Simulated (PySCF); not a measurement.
## Worked example: chemical shift, span and skew from a shielding tensor

C3H10N2Si, SMILES NC/C=N/C[SiH3]. Atoms are numbered in the order given.

```xyz
16

N      3.1698     0.7916    -0.9606
C      2.2320     0.5645     0.1337
C      0.8415     0.3687    -0.4041
N      0.0912    -0.5794    -0.0199
C     -1.2531    -0.6682    -0.5364
Si    -2.4976    -0.2939     0.8566
H      3.3278    -0.0761    -1.4739
H      4.0771     1.0841    -0.6005
H      2.4598    -0.2881     0.8042
H      2.2213     1.4743     0.7630
H      0.5265     1.1075    -1.1725
H     -1.4497     0.0075    -1.3971
H     -1.4504    -1.7024    -0.8708
H     -3.8873    -0.4061     0.3198
H     -2.3281    -1.2555     1.9814
H     -2.2794     1.0938     1.3580
```
Charge 0, spin multiplicity 1.

Geometry: B3LYP-D3(BJ)/def2-SVP. The structure was generated by enumeration; whether it is a known compound was not checked. Other conformers were not sampled.

GIAO shieldings from PySCF with PBE/pcSseg-1, non-relativistic, no solvent. The symmetric part of the tensor of Si6 has the principal values 359.1, 394.9, 451.4 ppm. The same nucleus in TMS has σ = 335.4 ppm at this level (PySCF, at its B3LYP-D3(BJ)/def2-TZVP geometry).

Q: Work out the isotropic shielding, the ²⁹Si shift against TMS, the span and the skew.

A: 
σ(iso) = (σ11 + σ22 + σ33)/3 = 401.8 ppm. δ = σ(ref) − σ(iso) = 335.4 − (401.8) = -66.4 ppm.
Span Ω = σ33 − σ11 = 92.3 ppm. Skew κ = 3(σ(iso) − σ22)/Ω = 0.22. Tumbling in solution averages the tensor to δ; in a static solid the shielding alone would spread this spin-1/2 line over Ω.
